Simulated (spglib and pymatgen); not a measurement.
An unreduced description of a crystal follows.

```
CELL_PARAMETERS angstrom
      0.00000     0.00000     3.93411
      3.93411     3.93411     0.00000
      0.00000     3.93411     0.00000
ATOMIC_POSITIONS crystal
  Rh 0.05847 0.37051 0.06255
  Rh 0.05847 0.87051 0.06255
  Rh 0.55847 0.87051 0.56255
  Zr 0.55847 0.37051 0.56255
```

Task: Reduce this cell to its standard setting and name the space group.

Result: Cubic, point group m-3m, Pearson symbol cP4, Cu3Au type structure; the primitive cell holds 4 atoms. Sites, in one of the equivalent choices of origin:

Space group Pm-3m (No. 221); a = b = c = 3.9341 Å, α = β = γ = 90.00°

```json
[
 {"atom": "Zr", "site": "1a", "symmetry": "m-3m", "x": "0.0000", "y": "0.0000", "z": "0.0000"},
 {"atom": "Rh", "site": "3c", "symmetry": "4/mm.m", "x": "0.0000", "y": "0.5000", "z": "0.5000"}
]
```

The structure is the DFT-relaxed one (GGA, GGA+U or r2SCAN) of Materials Project entry mp-229. (spglib and pymatgen; tolerance 0.01 Å.)
